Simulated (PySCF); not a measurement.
Gas-phase reaction: GeH2F2 + 2 GeH3 ⇌ 3 GeH2 + 2 HF

Computed with PySCF and rigid-rotor harmonic-oscillator thermochemistry at 1 bar. † marks an energy on the PBE0/def2-TZVP geometry and frequencies; other levels use their own. MP2 freezes the core. 6-31G* has spherical d functions here. Open shells (unrestricted): GeH3 (multiplicity 2); the rest are closed-shell singlets. B3LYP is the form with VWN-RPA correlation. Ge: all electrons, no relativistic terms. GeH2F2, GeH3, GeH2: computed as isolated molecules; such fragments, hydroxides, amides, oligomers or adducts are transient or little studied in the gas. MP2 isn't extrapolated to the basis-set limit.

M06-2X/def2-TZVP† gives ΔH°(298 K) = 393 kJ.

Task: What do MP2/def2-TZVPP†, B3LYP/6-31G*, PBE/def2-SVP give?

Result: MP2/def2-TZVPP†: 396 kJ; B3LYP/6-31G*: 379 kJ; PBE/def2-SVP: 390 kJ. For scale, ΔH°(298 K) is 393 kJ at this level, 343 kJ at ωB97M-V/def2-TZVP†, and runs from 170 to 431 kJ over the 20 levels computed.
